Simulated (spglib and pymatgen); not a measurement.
Film: CeSnIr, P-62m (No. 189), a = b = 7.4674 Å, c = 4.0754 Å, α = β = 90.00°, γ = 120.00°.

Substrate: Pt, Fm-3m (No. 225), a = b = c = 3.9432 Å, α = β = γ = 90.00°; face (111).

### Question
Find a small coincidence cell for low-index faces of CeSnIr on Pt (111), and its misfit.

### Answer
Several could match; the one computed here: lattice matching after Zur and McGill, cells up to 250 Å², about 3 % in length and 1 % in angle, strain as put on the film; geometry alone, chemistry at the interface ignored.

```tsv
film face	film meshes	substrate meshes	area (Å²)	side 1 (Å)	side 2 (Å)	angle (°)	strain 1 (%)	strain 2 (%)
(001)	1	7	47.1	7.38	7.38	60.0	-1.2	-1.2
(100)	4	18	121.2	8.36	14.49	90.0	+2.6	-3.0
(110)	4	33	222.2	8.36	26.89	81.1	+2.6	+2.7
(101)	4	33	222.2	8.36	26.89	81.1	-1.7	-0.9
```

Pt: Coordinates from mp-126 of the Materials Project (computed, not measured).

The structure is the DFT-relaxed one (GGA, GGA+U or r2SCAN) of Materials Project entry mp-20835. Analysis: spglib and pymatgen, 0.01 Å.
